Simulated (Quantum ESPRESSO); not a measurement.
```yaml
crystal:
  lattice:
    - [0.00000, 6.00785, 5.82940]
    - [6.00785, 0.00000, 5.82940]
    - [6.00785, 6.00785, 0.00000]
  atoms:
    - { symbol: Cs, position: [0.75000, 0.75000, 0.75000] }
    - { symbol: Cs, position: [0.25000, 0.25000, 0.25000] }
    - { symbol: Rb, position: [0.50000, 0.50000, 0.50000] }
    - { symbol: Sc, position: [0.00000, 0.00000, 0.00000] }
    - { symbol: Br, position: [0.77715, 0.22285, 0.22285] }
    - { symbol: Br, position: [0.22285, 0.77715, 0.77715] }
    - { symbol: Br, position: [0.22285, 0.77715, 0.22285] }
    - { symbol: Br, position: [0.77715, 0.22285, 0.77715] }
    - { symbol: Br, position: [0.22549, 0.22549, 0.77451] }
    - { symbol: Br, position: [0.77451, 0.77451, 0.22549] }
```
The cell was made here from a computed Materials Project entry: strained by -2 % along the cube axis and by +1 % across it, atoms relaxed (PBE without dispersion, pw.x of a modified build of Quantum ESPRESSO, symmetry kept). The parent is Cs2RbScBr6 in Fm-3m; whether this form has been observed was not checked. Stability against distortions was not tested. The run has no spin polarisation.

A lattice sum over point charges, one formal value an element (Cs +1, Rb +1, Sc +3, Br -1), with no Sternheimer factor, costs far less than a self-consistent run. Taken along the main axis of each site's self-consistent tensor, it gives:

```
site                    V along that axis, point charges (a.u.)
----------------------  ---------------------------------------
Rb (atom 3)                                              -0.002
Sc (atom 4)                                              -0.002
Br1 (atoms 5, 6, 7, 8)                                    0.039
Br2 (atoms 9, 10)                                         0.043
```

Task: How do the values of a PBE PAW density (pw.x of Quantum ESPRESSO, JTH datasets) with the all-electron reconstruction of Petrilli and co-workers compare?

Result: 
```csv
site,"Vzz, PAW (a.u.)",PAW over point charges
Rb,-0.153,–
Sc,-0.096,–
Br1,1.215,31
Br2,1.096,25
```
  Cores are frozen. Against all-electron runs on small test molecules, this scheme's |Vzz| missed by −11 % on Sc, −5 % on Br. Rb had no test against all-electron runs.
